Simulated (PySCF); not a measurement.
Gas-phase reaction: GeF4 + 2 H ⇌ GeHF3 + HF

Energies from PySCF (xtb for GFN2), thermal terms from the rigid-rotor harmonic-oscillator model, ideal gas at 1 bar. † marks an energy on the PBE0/def2-TZVP geometry and frequencies; other levels use their own. MP2 and CCSD(T) freeze the core. 6-31G* has spherical d functions here. Open shells (unrestricted): H (multiplicity 2); the rest are closed-shell singlets. GFN2 has no spin-polarisation term. Ge: all electrons, no relativistic terms. GeHF3: computed as isolated molecules; such fragments, hydroxides, amides, oligomers or adducts are transient or little studied in the gas. MP2 isn't extrapolated to the basis-set limit. CCSD(T) isn't extrapolated to the basis-set limit.

```
level                ΔH°(298 K), kJ
-------------------  --------------
BLYP/def2-TZVP†                   …
CCSD(T)/def2-SVP†              -368
CCSD(T)/def2-TZVPP†            -392
GFN2-xTB                          …
HF/6-31G*                      -262
M06-2X/def2-TZVP†              -371
MP2/def2-TZVPP†                -369
PBE/def2-SVP                   -359
PBE0/def2-SVP†                    …
r2SCAN/def2-TZVP†              -377
LDA/def2-TZVP†                    …
```

Problem. Complete the blanks.

Solution. 
- BLYP/def2-TZVP†, ΔH°(298 K), kJ: -395
- GFN2-xTB, ΔH°(298 K), kJ: -485
- PBE0/def2-SVP†, ΔH°(298 K), kJ: -370
- LDA/def2-TZVP†, ΔH°(298 K), kJ: -419
